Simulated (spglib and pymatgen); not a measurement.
Simulated powder pattern, Cu Kα1, λ = 1.54056 Å (kinematic, ideal powder, no thermal factors, no anomalous dispersion; the 14 strongest lines at most, above 1 %, up to 2θ = 90°):

```csv
2θ (°),I/Imax (%)
28.16,100
31.15,20
31.83,10
34.81,8.8
45.14,15
47.40,13
47.88,16
53.61,18
54.49,18
58.23,13
58.42,15
73.00,5.5
74.17,4.5
76.39,4.9
```

Problem. Which structure gives this pattern?
A) PbF2, Fm-3m (No. 225), a = b = c = 5.9159 Å, α = β = γ = 90.00°
B) AgF2, Pbca (No. 61), a = 5.1503 Å, b = 5.6180 Å, c = 5.7375 Å, α = β = γ = 90.00°
C) BaF2, Fm-3m (No. 225), a = b = c = 6.2257 Å, α = β = γ = 90.00°
D) Ag2S, P2₁/m (No. 11), a = 4.2218 Å, b = 7.4048 Å, c = 4.2336 Å, α = γ = 90.00°, β = 111.80°

Solution. B, AgF2, Pbca (No. 61), a = 5.1503 Å, b = 5.6180 Å, c = 5.7375 Å, α = β = γ = 90.00°

Other candidates: PbF2, DFT-relaxed, Materials Project mp-315; Ag2S, DFT-relaxed, Materials Project mp-556225; BaF2, DFT-relaxed, Materials Project mp-1029.

Structure: Materials Project mp-2284, relaxed with DFT. (spglib and pymatgen; tolerance 0.01 Å.)
